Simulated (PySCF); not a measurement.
Gas-phase reaction: 2 WF6 + 2 HF + 2 N = 2 WF4NH + 3 F2

Method: PySCF energies plus ideal-gas RRHO corrections (1 bar). † marks an energy on the PBE0/def2-TZVP geometry and frequencies. CCSD(T) freezes the core. Open shells (unrestricted): N (multiplicity 4); the rest are closed-shell singlets. W: scalar-relativistic def2 core potential, no spin-orbit coupling. WF4NH: computed as isolated molecules; such fragments, hydroxides, amides, oligomers or adducts are transient or little studied in the gas. CCSD(T) isn't extrapolated to the basis-set limit. Warning, large T1 diagnostic: WF6 (CCSD(T)/def2-SVP†).

M06-2X/def2-TZVP† gives ΔH°(298 K) = 810 kJ.

Question: What do CCSD(T)/def2-SVP†, BLYP/def2-TZVP†, HF/def2-TZVP† give?

Answer: CCSD(T)/def2-SVP†: 845 kJ; BLYP/def2-TZVP†: 693 kJ; HF/def2-TZVP†: 1417 kJ. For scale, ΔH°(298 K) is 810 kJ at this level, 803 kJ at ωB97M-V/def2-TZVP†, and runs from 354 to 1417 kJ over the 17 levels computed.
